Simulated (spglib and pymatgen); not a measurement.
In2CuAg(TeSe)2 in C2

Space group C2 (No. 5); a = 8.704 Å, b = 12.476 Å, c = 6.182 Å, α = 90.00°, β = 134.40°, γ = 90.00°

```json
[
 {"atom": "In", "site": "2a", "symmetry": "2", "x": "0.0000", "y": "0.2419", "z": "0.0000"},
 {"atom": "In", "site": "2b", "symmetry": "2", "x": "0.5000", "y": "0.0060", "z": "0.5000"},
 {"atom": "Cu", "site": "2b", "symmetry": "2", "x": "0.5000", "y": "0.5105", "z": "0.5000"},
 {"atom": "Ag", "site": "2a", "symmetry": "2", "x": "0.0000", "y": "0.7390", "z": "0.0000"},
 {"atom": "Te", "site": "4c", "symmetry": "1", "x": "0.2723", "y": "0.3821", "z": "0.0368"},
 {"atom": "Se", "site": "4c", "symmetry": "1", "x": "0.2333", "y": "0.1192", "z": "0.4962"}
]
```

### Question
How many optical modes are there at Γ, of which symmetry, and which show in IR and Raman spectra?

### Answer
Point group 2, 8 atoms in the primitive cell, 24 modes. Γ = 10A + 14B. Acoustic: A + 2B. IR active: 9A + 12B. Raman active: 9A + 12B. Silent: none. (Labels as in phonopy's character tables, standard setting.)

Coordinates from mp-1224053 of the Materials Project (computed, not measured). Worked out with spglib and pymatgen to 0.01 Å.
